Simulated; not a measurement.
# SiPb2 (model cell, started as cuprite): a soft mode frozen in, part 2 of 2

Aim: this structure of SiPb2 (model cell, started as cuprite) is to be tested for unstable modes, and one is followed downhill.

DFT PBE, scalar-relativistic, plane waves, PAW.

So far, highest frequency on the path or at a solved wavevector (cm⁻¹): step 2 (phonons on a q mesh) 262. Also lowest frequency on the path (cm⁻¹): step 2 -67.9.

The structure was built from a prototype and need not be the compound's stable phase.

## Step 4: The mode frozen in, largest atomic shift 0.6 Å

The atoms are moved along the unstable eigenvector, the largest shift by 0.6 Å, with the cell fixed.

input.yaml

```yaml
crystal:
  lattice:
    - [6.1481006399, 6.1481006399, 0.0]
    - [6.1481006399, 0.0, 6.1481006399]
    - [6.1481006399, 0.0, -6.1481006399]
  atoms:
    - { symbol: Si, position: [0.0, 1.0690073396, 1.0] }
    - { symbol: Si, position: [0.0, 0.4309926604, 0.5] }
    - { symbol: Si, position: [0.5, 0.3190073396, 0.75] }
    - { symbol: Si, position: [0.5, 0.6809926604, 0.25] }
    - { symbol: Pb, position: [0.3111707072, 0.1119862216, 0.8444146464] }
    - { symbol: Pb, position: [0.1888292928, 0.6380137784, 0.4055853536] }
    - { symbol: Pb, position: [0.75, 0.081400868, 0.875] }
    - { symbol: Pb, position: [0.75, 0.668599132, 0.375] }
    - { symbol: Pb, position: [0.1888292928, 0.6731569287, 0.9055853536] }
    - { symbol: Pb, position: [0.3111707072, 0.0768430713, 0.3444146464] }
    - { symbol: Pb, position: [0.75, 0.081400868, 0.375] }
    - { symbol: Pb, position: [0.75, 0.668599132, 0.875] }
kpoints:
  mp_grid: { grid: [6, 6, 6] }
hamiltonian:
  xc: pbe
scf:
  occupations: { method: methfessel_paxton, width: 0.2 }
output:
  forces: true
  stress: true
  eigenvalues: true
```

Run with:

```console
dft run input.yaml --threads 8 --pin off --max-ram 14336MiB --backend cpu --events-out ev --progress --plain --runs-dir out
```

Numbers of over 12 decimals in the logs are rounded to 6 here.

What it wrote:

```text
[...]
Crystal: 12 atoms, lattice volume = 464.786 Å³
Basis set: ecut = 420 eV, 9185 PW (Γ), exchange–correlation on 120×120×120 points (8 copies of the dense FFT grid, shifted against one another)
Bands: 77, of which v1, the nominal top of the filled ones, is band 64 counted from 1 (63 counted from 0)
Symmetry: 8 space group operations
[...]
k-points: 46 of 216
[...]
k-point 0: bands = [... 60 lower, 5.4220, 5.4343, 5.9714, 5.9824, 6.1824, 6.3446, 6.4013, 6.4119, ... 9 higher]
  k-point 1: bands = [... 60 lower, 5.3114, 5.4185, 5.6549, 5.9196, 6.0026, 6.1626, 6.3821, 6.6224, ... 9 higher]
  k-point 2: bands = [... 60 lower, 5.1796, 5.2250, 5.4253, 5.4529, 5.7827, 5.9148, 6.3544, 6.4940, ... 9 higher]
  k-point 45: bands = [... 60 lower, 4.4252, 4.6226, 4.8133, 5.2837, 5.6946, 6.0973, 6.2866, 6.6137, ... 9 higher]
[key lines of the parts left out:]
SCF converged after 8 iterations
Free energy (F): -97786.097428 eV
Fermi energy:    5.537442 eV
P = ⅓ Tr σ = -1.7830 GPa (-17.830 kbar)
```

It took 22 s on 8 threads of Arm Neoverse N1, shared host; peak memory 2.5 GiB; 2.8 min of CPU time.

This step gave:

| Property | Result |
| --- | --- |
| pressure | -1.783 GPa |
| energy from the undistorted cell | -113.4 meV/atom |

The energy, extrapolated to zero smearing, is -113.39 meV/atom against the undistorted cell.

The run ends at a pressure of -1.78 GPa, with forces up to 1.0 eV/Å.

## Step 5: Energy along the mode, all amplitudes (two of the runs are shown above)

An imaginary frequency means negative curvature, so the energy should fall and then rise again as anharmonic terms take over.

This step gave:

| Property | Result |
| --- | --- |
| depth at the lowest point sampled | 113.4 meV/atom |
| largest atomic shift at that point | 0.6 Å |

Energy from the parent against largest atomic shift:

```
largest atomic shift (Å)  energy from the parent (meV/atom)
                   0.000                                  0
                   0.040                             -0.791
                   0.080                              -3.13
                   0.140                              -9.49
                   0.220                              -23.6
                   0.320                              -48.2
                   0.450                              -83.1
                   0.600                               -113
```

Displacement at unit largest shift by atom:

```
atom   x (Å)   y (Å)   z (Å)   size
 Si1   0.707   0.000   0.707  1.000
 Si2  -0.707   0.000  -0.707  1.000
 Si3   0.707   0.000   0.707  1.000
 Si4  -0.707   0.000  -0.707  1.000
 Pb5   0.180   0.627   0.180  0.677
 Pb6  -0.180  -0.627  -0.180  0.677
 Pb7  -0.447   0.000  -0.447  0.632
 Pb8   0.447   0.000   0.447  0.632
 Pb9   0.180  -0.627   0.180  0.677
Pb10  -0.180   0.627  -0.180  0.677
Pb11  -0.447   0.000  -0.447  0.632
Pb12   0.447   0.000   0.447  0.632
```

The lowest of the steps tried is the last one, at 0.6 Å, 113 meV/atom below the parent; the bottom of the well need not coincide with a step.

## Step 6: Relaxing from the distorted cell

Starting from the lowest point found, all atoms and the cell are let go, so that strain and other modes of the same symmetry can join in.

Edit input.yaml of step 4 so:

```diff
@@ -28 +28,6 @@
   eigenvalues: true
+relax:
+  adjacent_minimum: "off"
+  f_tol: 0.002
+  max_steps: 120
+  cell: { stress_tol: 0.03 }
```

What it wrote:

```text
[...]
Crystal: 12 atoms, lattice volume = 464.786 Å³
Basis set: ecut = 420 eV, 9185 PW (Γ), exchange–correlation on 120×120×120 points (8 copies of the dense FFT grid, shifted against one another)
Bands: 77, of which v1, the nominal top of the filled ones, is band 64 counted from 1 (63 counted from 0)
Symmetry: 8 space group operations
[...]
k-points: 46 of 216
[...]
SCF iter   1: F=—  HF=-97786.092212 eV  |F-HF|=—  |Δ(HF+E_count)|=         —  Δρ=1.58e-3  dr2=2.84e-2  ethr=1.77e-3  ⟨swp⟩=7.5  Hψ=14749  notcnv=0
[...]
SCF iter   8: F=-97786.097428 eV  HF=-97786.097428 eV  |F-HF|=5.12e-9  |Δ(HF+E_count)|=   7.70e-8  S|Δr|=    0.00e0  Δρ=1.72e-6  dr2=1.87e-8  ethr=7.81e-11  ⟨swp⟩=12.6  Hψ=17319  notcnv=0
SCF 1 converged in 8 iterations: F = -97786.097428 eV  dr2 = 1.87e-8
[...]
relax step   1: F+E_penalty+E_count = -97786.09742814 eV  Δ(F+E_penalty+E_count) = +0.000e0 eV  max|allowed force component| = 9.420e-1 eV/Å  Δτ_max = 0.0000 Å  P = -1.783 GPa  Ω = 464.786 Å³  (8 SCF iters, dr2 threshold 1.00e-7 eV, accepted)
Crystal: 12 atoms, lattice volume = 429.738 Å³
Basis set: ecut = 420 eV, 8397 PW (Γ), exchange–correlation on 120×120×120 points (8 copies of the dense FFT grid, shifted against one another)
[...]
SCF iter   7: F=-97787.070896 eV  HF=-97787.070896 eV  |F-HF|=1.91e-7  |Δ(HF+E_count)|=   2.65e-6  S|Δr|=    0.00e0  Δρ=7.33e-6  dr2=2.85e-7  ethr=9.37e-10  ⟨swp⟩=9.3  Hψ=17304  notcnv=0
SCF 2 converged in 7 iterations: F = -97787.070896 eV  dr2 = 2.85e-7
[...]
relax step   2: F+E_penalty+E_count = -97787.07089595 eV  Δ(F+E_penalty+E_count) = -9.735e-1 eV  max|allowed force component| = 2.752e-1 eV/Å  Δτ_max = 0.1945 Å  P = -0.410 GPa  Ω = 429.738 Å³  energy of the carried Pulay correction = +3.416e-3 eV  (7 SCF iters, dr2 threshold 1.20e-6 eV, accepted)
Crystal: 12 atoms, lattice volume = 414.910 Å³
Basis set: ecut = 420 eV, 8069 PW (Γ), exchange–correlation on 120×120×120 points (8 copies of the dense FFT grid, shifted against one another)
[...]
SCF iter   6: F=-97787.421904 eV  HF=-97787.421904 eV  |F-HF|=2.15e-8  |Δ(HF+E_count)|=   1.88e-7  S|Δr|=    0.00e0  Δρ=6.56e-6  dr2=2.53e-7  ethr=9.37e-10  ⟨swp⟩=9.2  Hψ=18108  notcnv=0
SCF 3 converged in 6 iterations: F = -97787.421904 eV  dr2 = 2.53e-7
relax step   3: F+E_penalty+E_count = -97787.42190417 eV  Δ(F+E_penalty+E_count) = -3.510e-1 eV  max|allowed force component| = 2.529e-1 eV/Å  Δτ_max = 0.1950 Å  P = +0.472 GPa  Ω = 414.910 Å³  energy of the carried Pulay correction = +4.943e-3 eV  (6 SCF iters, dr2 threshold 1.20e-6 eV, accepted)
[... from here on, the SCF cycles and remarks between the steps are left out ...]
relax step   4: F+E_penalty+E_count = -97787.73266189 eV  Δ(F+E_penalty+E_count) = -3.108e-1 eV  max|allowed force component| = 1.501e-1 eV/Å  Δτ_max = 0.1912 Å  P = +0.102 GPa  Ω = 412.558 Å³  energy of the carried Pulay correction = +5.190e-3 eV  (6 SCF iters, dr2 threshold 1.20e-6 eV, accepted)
relax step   5: F+E_penalty+E_count = -97787.98841909 eV  Δ(F+E_penalty+E_count) = -2.558e-1 eV  max|allowed force component| = 1.862e-1 eV/Å  Δτ_max = 0.1975 Å  P = -0.188 GPa  Ω = 405.296 Å³  energy of the carried Pulay correction = +5.961e-3 eV  (6 SCF iters, dr2 threshold 1.20e-6 eV, accepted)
relax step   6: F+E_penalty+E_count = -97788.23468278 eV  Δ(F+E_penalty+E_count) = -2.463e-1 eV  max|allowed force component| = 1.098e-1 eV/Å  Δτ_max = 0.1928 Å  P = -0.305 GPa  Ω = 394.421 Å³  energy of the carried Pulay correction = +7.141e-3 eV  (6 SCF iters, dr2 threshold 1.20e-6 eV, accepted)
relax step   7: F+E_penalty+E_count = -97788.35380947 eV  Δ(F+E_penalty+E_count) = -1.191e-1 eV  max|allowed force component| = 6.396e-2 eV/Å  Δτ_max = 0.1315 Å  P = +0.285 GPa  Ω = 381.494 Å³  energy of the carried Pulay correction = +8.582e-3 eV  (6 SCF iters, dr2 threshold 1.20e-6 eV, accepted)
relax step   8: F+E_penalty+E_count = -97788.40533915 eV  Δ(F+E_penalty+E_count) = -5.153e-2 eV  max|allowed force component| = 4.232e-2 eV/Å  Δτ_max = 0.0888 Å  P = +0.102 GPa  Ω = 381.851 Å³  energy of the carried Pulay correction = +8.542e-3 eV  (6 SCF iters, dr2 threshold 1.20e-6 eV, accepted)
relax step   9: F+E_penalty+E_count = -97788.40032291 eV  Δ(F+E_penalty+E_count) = +5.016e-3 eV  max|allowed force component| = 1.371e-1 eV/Å  Δτ_max = 0.0994 Å  P = -0.114 GPa  Ω = 385.807 Å³  energy of the carried Pulay correction = +8.096e-3 eV  (6 SCF iters, dr2 threshold 1.89e-7 eV, rejected (line search))
relax step  10: F+E_penalty+E_count = -97788.41692206 eV  Δ(F+E_penalty+E_count) = -1.158e-2 eV  max|allowed force component| = 5.542e-2 eV/Å  Δτ_max = 0.0494 Å  P = +0.026 GPa  Ω = 383.710 Å³  energy of the carried Pulay correction = +8.332e-3 eV  (9 SCF iters, accepted)
relax step  11: F+E_penalty+E_count = -97788.39689539 eV  Δ(F+E_penalty+E_count) = +2.003e-2 eV  max|allowed force component| = 1.714e-1 eV/Å  Δτ_max = 0.0970 Å  P = -0.319 GPa  Ω = 391.223 Å³  energy of the carried Pulay correction = +7.493e-3 eV  (6 SCF iters, dr2 threshold 1.92e-7 eV, rejected (line search))
relax step  12: F+E_penalty+E_count = -97788.42022917 eV  Δ(F+E_penalty+E_count) = -3.307e-3 eV  max|allowed force component| = 8.144e-3 eV/Å  Δτ_max = 0.0245 Å  P = -0.015 GPa  Ω = 385.392 Å³  energy of the carried Pulay correction = +8.143e-3 eV  (9 SCF iters, accepted)
relax step  13: F+E_penalty+E_count = -97788.42085756 eV  Δ(F+E_penalty+E_count) = -6.284e-4 eV  max|allowed force component| = 3.889e-3 eV/Å  Δτ_max = 0.0186 Å  P = +0.017 GPa  Ω = 385.525 Å³  energy of the carried Pulay correction = +8.128e-3 eV  (7 SCF iters, dr2 threshold 6.92e-9 eV, accepted)
relax step  14: F+E_penalty+E_count = -97788.42100658 eV  Δ(F+E_penalty+E_count) = -1.490e-4 eV  max|allowed force component| = 3.759e-3 eV/Å  Δτ_max = 0.0152 Å  P = -0.004 GPa  Ω = 386.136 Å³  energy of the carried Pulay correction = +8.060e-3 eV  (7 SCF iters, dr2 threshold 2.47e-9 eV, accepted)
relax step  15: F+E_penalty+E_count = -97788.42102278 eV  Δ(F+E_penalty+E_count) = -1.620e-5 eV  max|allowed force component| = 1.639e-3 eV/Å  Δτ_max = 0.0035 Å  P = -0.001 GPa  Ω = 386.187 Å³  energy of the carried Pulay correction = +8.054e-3 eV  (6 SCF iters, dr2 threshold 8.83e-10 eV, accepted)
Basis set: ecut = 420 eV, 7497 PW (Γ), exchange–correlation on 120×96×120 points (8 copies of the dense FFT grid, shifted against one another)
[...]
SCF iter   6: F=-97788.418288 eV  HF=-97788.418288 eV  |F-HF|=0.00e0  |Δ(HF+E_count)|=  1.46e-11  S|Δr|=    0.00e0  Δρ=3.83e-8  dr2=4.75e-12  ethr=1.00e-12  ⟨swp⟩=8.4  Hψ=16420  notcnv=0
SCF 16 converged in 6 iterations: F = -97788.418288 eV  dr2 = 4.75e-12
relax step  16: F+E_penalty+E_count = -97788.41828835 eV  Δ(F+E_penalty+E_count) = +2.734e-3 eV  max|allowed force component| = 1.634e-3 eV/Å  Δτ_max = 0.0000 Å  P = -0.009 GPa  Ω = 386.187 Å³  stress off target by 2.11e-2 GPa  SCF on the basis re-selected at this cell (its energy is not comparable with the rows above)  (6 SCF iters)
basis re-selected at this cell: Δ(F+E_penalty+E_count) = +2.734e-3 eV, ΔP = -0.008 GPa vs the last step (what re-selecting the basis moved, of the pressure what is left beyond the Pulay correction that the steps carried, after the strain that the cell walked since its last selection, with what the two solves' SCF thresholds leave and, on support functions, any second-order correction that the steps lacked; it is no measure of the basis error at this ecutwfc). The dense FFT grid was sized anew with the basis: this SCF ran on 60×48×60 points, the steps before it on 60×60×60, so part of this shift can come from that change (see relax.cell in the input reference). [rest of the remark cut]
SCF converged after 6 iterations
[...]
Free energy (F): -97788.418288 eV
[...]
Internal energy: -97788.436353 eV  (E = F + TS)
E sigma→0 (E₀):  -97788.422805 eV
Entropy (-TS):   0.018065 eV (1.505 meV/atom)
Fermi energy:    7.381535 eV
[...]
--- Forces (eV/Å), atoms counted from 1 ---
  atom   1  Si    -0.00023652     0.00163398    -0.00023652
  atom   2  Si     0.00023652     0.00163398     0.00023652
  atom   3  Si    -0.00023652    -0.00163398    -0.00023652
  atom   4  Si     0.00023652    -0.00163398     0.00023652
  atom   5  Pb     0.00027614    -0.00104035     0.00027614
  atom   6  Pb    -0.00027614     0.00104035    -0.00027614
  atom   7  Pb     0.00007977     0.00000000     0.00007977
  atom   8  Pb    -0.00007977    -0.00000000    -0.00007977
  atom   9  Pb     0.00027614     0.00104035     0.00027614
  atom  10  Pb    -0.00027614    -0.00104035    -0.00027614
  atom  11  Pb     0.00007977     0.00000000     0.00007977
  atom  12  Pb    -0.00007977    -0.00000000    -0.00007977
  max |Σ_I F_I| component: 1.65e-17 eV/Å
--- Stress (GPa, compression-positive) ---
       -0.010990       0.000000      -0.010123
        0.000000      -0.005976      -0.000000
       -0.010123      -0.000000      -0.010990
  P = ⅓ Tr σ = -0.0093 GPa (-0.093 kbar)
--- Band table (eV; the first three rows and the last of 46) ---
  k-point 0: bands = [... 60 lower, 6.7226, 6.9311, 7.4770, 7.5253, 7.7739, 7.9371, 8.3211, 8.6558, ... 9 higher]
  k-point 1: bands = [... 60 lower, 6.7616, 6.7832, 7.2776, 7.7088, 7.8223, 8.0263, 8.2948, 8.3469, ... 9 higher]
  k-point 2: bands = [... 60 lower, 6.4214, 6.9463, 7.0419, 7.1097, 7.4661, 7.9459, 8.4895, 8.4999, ... 9 higher]
  k-point 45: bands = [... 60 lower, 6.1392, 6.4001, 6.7695, 6.8535, 6.9797, 7.4670, 8.6247, 8.7733, ... 9 higher]
--- Relaxed structure (15 steps of the walk, 13 accepted, 1 SCFs on fresh bases) ---
  F+E_penalty+E_count = -97788.41828835 eV   max|allowed force component| = 1.634e-3 eV/Å   (the final SCF, on the basis selected at the relaxed cell)
  cell:  # Å, volume = 386.1872 Å³
    - [5.591739, 6.254688, -0.629070]
    - [4.962669, 0, 4.962669]
    - [6.220809, 0, -6.220809]
  atoms:
    - { symbol: Si, position: [0.010159, 1.079468, 0.994921] }
    - { symbol: Si, position: [0.010159, 0.410373, 0.494921] }
    - { symbol: Si, position: [0.489841, 0.339627, 0.755079] }
    - { symbol: Si, position: [0.489841, 0.670532, 0.255079] }
    - { symbol: Pb, position: [0.433835, -0.032458, 0.783082] }
    - { symbol: Pb, position: [0.066165, 0.782458, 0.466918] }
    - { symbol: Pb, position: [0.75, 0.129792, 0.875000] }
    - { symbol: Pb, position: [0.75, 0.620208, 0.375000] }
    - { symbol: Pb, position: [0.066165, 0.651377, 0.966918] }
    - { symbol: Pb, position: [0.433835, 0.098623, 0.283082] }
    - { symbol: Pb, position: [0.75, 0.129792, 0.375000] }
    - { symbol: Pb, position: [0.75, 0.620208, 0.875] }
```

It took 7 min on 8 threads; peak memory 2.7 GiB; 55 min of CPU time.

Step by step:

```
step  energy less that of the first step (eV)  largest force component (eV/Å)  pressure (GPa)  volume (Å³)
   1                                   0.0000                          0.9420           -1.78       464.79
   2                                  -0.9735                          0.2752           -0.41       429.74
   3                                  -1.3245                          0.2529            0.47       414.91
   4                                  -1.6352                          0.1501            0.10       412.56
   5                                  -1.8910                          0.1862           -0.19       405.30
   6                                  -2.1373                          0.1098           -0.31       394.42
   7                                  -2.2564                          0.0640            0.28       381.49
   8                                  -2.3079                          0.0423            0.10       381.85
   9                                  -2.3029                          0.1371           -0.11       385.81
  10                                  -2.3195                          0.0554            0.03       383.71
  11                                  -2.2995                          0.1714           -0.32       391.22
  12                                  -2.3228                          0.0081           -0.01       385.39
  13                                  -2.3234                          0.0039            0.02       385.52
  14                                  -2.3236                          0.0038            0.00       386.14
  15                                  -2.3236                          0.0016            0.00       386.19
 16*                                  -2.3209                          0.0016           -0.01       386.19
```

Relaxation steps marked * repeat the geometry before them on a plane-wave basis chosen anew for their cell, so energy and pressure can jump there. Relaxation steps 9, 11 were tried and not accepted.

The run keeps the 8 symmetry operations that it works with, so distortions that break them were not tested.

```
     cell as run  before  after   change
           a (Å)   8.695  8.413   -3.2 %
           b (Å)   8.695  7.018  -19.3 %
           c (Å)   8.695  8.798   +1.2 %
           β (°)   60.00  58.48   -2.5 %
           γ (°)   60.00  65.35   +8.9 %
volume (Å³/atom)   38.73  32.18  -16.9 %
```

The atoms that moved most (Å, as changes of fractional coordinates times the final cell):

```
atom      dx      dy      dz  length
 Pb9  -0.412  -0.767  -0.412   0.964
 Pb6   0.412  -0.767   0.412   0.964
 Pb5  -0.412   0.767  -0.412   0.964
Pb10   0.412   0.767   0.412   0.964
 Pb8  -0.240   0.000  -0.240   0.340
Pb11   0.240   0.000   0.240   0.340
Pb12  -0.240   0.000  -0.240   0.340
 Pb7   0.240   0.000   0.240   0.340
```

Final coordinates:

```xyz
12
Lattice="5.5917 6.2547 -0.6291 4.9627 0.0000 4.9627 6.2208 0.0000 -6.2208" Properties=species:S:1:pos:R:3 pbc="T T T"
Si   11.6031    0.0635   -0.8386
Si    5.1722    0.0635   -1.0487
Si    9.1217    3.0638   -3.3199
Si    7.6535    3.0638    1.4327
Pb    7.1362    2.7135   -5.3054
Pb    7.1577    0.4138    0.9369
Pb   10.2811    4.6910   -5.2709
Pb    9.6045    4.6910    0.2733
Pb    9.6176    0.4138   -2.8241
Pb    4.6763    2.7135   -1.5445
Pb    7.1707    4.6910   -2.1605
Pb   12.7149    4.6910   -2.8371
```

This step gave:

```
pressure        : -0.009319 GPa
volume per atom : 32.18 Å³
```

The distorted start has space group Ibam; the relaxation ends in Ibam.

## Step 7: What came out

```
unstable mode of the parent                                                      : q = (-0.5, -0.5, -0.5), 68i cm⁻¹
depth at the lowest point sampled                                                : 113 meV/atom
largest atomic shift at that point                                               : 0.6 Å
space group reached (within 0.01 Å)                                              : Ibam
energy gained over the parent (first relaxation, on the mesh of the frozen mode) : 307 meV/atom
volume per atom, phase reached                                                   : 32.2 Å³
```

What this shows: Along this mode the structure falls into Ibam, 307 meV/atom below the parent. At the parent's cell the well is 113.4 meV/atom deep on the steps tried, with its lowest point at a shift of 0.6 Å. That is the last step tried, so the steps alone don't bracket the bottom of the well. Relaxing atoms and cell changes the gain by +193.85 meV/atom against the lowest step (energies at zero smearing). Most of the total comes from this relaxation. The modes of the phase reached were not computed on this path. Of the 6 patterns followed to their end from this parent, this one ends 132 meV/atom above the lowest, I4_1/amd. Each path keeps the symmetry of its pattern, so a lower phase may lie along a pattern not tried. With no gap, or one that is small against the smearing, the frequencies hang on the k mesh and the smearing, most of all near Kohn anomalies. The volume moved by more than a tenth on the k mesh of the start, so the energy gain is rough. Spin-orbit coupling is left out, which can matter for the heavy elements here. A phonon run warned that its eigensolver left some bands unconverged in a pass. The starting cell was built on a prototype and not taken from a measurement, so the phase need not exist.

[Logs are printed without paths, hosts, clocks, repeated set-up lines and the standing remarks that a program may print on its own settings, such as how far it seeks lower states.]

[Hosts, paths, dates, database ids (printed as entryN), source tags and the programs' standing remarks are cut or masked in the printed files.]
